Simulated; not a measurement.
```cif
data_Mn4Si4
_chemical_formula_sum 'Si4 Mn4'
_space_group_name_H-M_alt 'Fm-3m'
_space_group_IT_number 225
_space_group_name_Hall '-F 4 2 3'
_cell_length_a 4.76469
_cell_length_b 4.76469
_cell_length_c 4.76469
_cell_angle_alpha 90.000
_cell_angle_beta 90.000
_cell_angle_gamma 90.000
loop_
_atom_site_label
_atom_site_type_symbol
_atom_site_symmetry_multiplicity
_atom_site_Wyckoff_symbol
_atom_site_fract_x
_atom_site_fract_y
_atom_site_fract_z
_atom_site_occupancy
Si1 Si 4 a 0.00000 0.00000 0.00000 1
Mn1 Mn 4 b 0.50000 0.50000 0.50000 1
```

Q: Do the factor-group analysis of the Γ-point phonons.

A: Point group m-3m, 2 atoms in the primitive cell, 6 modes. Γ = 2T1u. Acoustic: T1u. IR active: T1u. Raman active: none. Silent: none. (Labels as in phonopy's character tables, standard setting.)

Relaxed structure: PBEsol, magnetic, in a state not proven the lowest, no dispersion term. These elements were put into this structure type; it need not be a real phase. By spglib and pymatgen, symprec 0.01 Å.
